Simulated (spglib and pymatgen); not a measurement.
# TmSiPt2 in Pnma

Space group Pnma (No. 62); a = 7.2065 Å, b = 6.9226 Å, c = 5.4544 Å, α = β = γ = 90.00°

```json
[
 {"atom": "Tm", "site": "4c", "symmetry": ".m.", "x": "0.0257", "y": "0.2500", "z": "0.6370"},
 {"atom": "Si", "site": "4c", "symmetry": ".m.", "x": "0.3799", "y": "0.2500", "z": "0.3649"},
 {"atom": "Pt", "site": "8d", "symmetry": "1", "x": "0.1830", "y": "0.0503", "z": "0.0907"}
]
```

The cell is strained by -2 % along [001]; perpendicular directions and fractional coordinates are kept.

Problem. Give the symmetry of the changed crystal and its independent sites.

Solution. Orthorhombic, point group mmm (order 8, from 8), Pearson symbol oP16. (No energy is implied.) Sites in one of the equivalent settings:

Space group Pnma (No. 62); a = 7.206 Å, b = 6.923 Å, c = 5.345 Å, α = 90.00°, β = 90.00°, γ = 90.00°

| atom | site | symmetry | x | y | z |
|---|---|---|---|---|---|
| Tm | 4c | .m. | 0.0257 | 0.2500 | 0.6370 |
| Si | 4c | .m. | 0.3799 | 0.2500 | 0.3649 |
| Pt | 8d | 1 | 0.1830 | 0.0503 | 0.0907 |

Structure: Materials Project mp-1190240, relaxed with DFT. (spglib and pymatgen; tolerance 0.01 Å.)
